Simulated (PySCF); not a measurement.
Gas-phase reaction: 2 AlH(CH₃)₂ + C₂H₄ = 2 Al(CH₃)₃

Energies from PySCF, thermal terms from the rigid-rotor harmonic-oscillator model, ideal gas at 1 bar. † marks an energy on the PBE0/def2-TZVP geometry and frequencies; other levels use their own. 6-31G* has spherical d functions here. All species are closed-shell singlets. B3LYP is the form with VWN-RPA correlation. AlH(CH₃)₂: computed as isolated molecules; such fragments, hydroxides, amides, oligomers or adducts are transient or little studied in the gas.

PBE/def2-SVP gives ΔH°(298 K) = -179 kJ.

**Question.** What do r2SCAN/def2-TZVP†, HF/6-31G*, B3LYP/6-31G* give?

**Answer.** r2SCAN/def2-TZVP†: -190 kJ; HF/6-31G*: -141 kJ; B3LYP/6-31G*: -161 kJ. For scale, ΔH°(298 K) is -179 kJ at this level, -183 kJ at ωB97M-V/def2-TZVP†, and runs from -216 to -135 kJ over the 18 levels computed († marks an energy on the PBE0/def2-TZVP geometry).
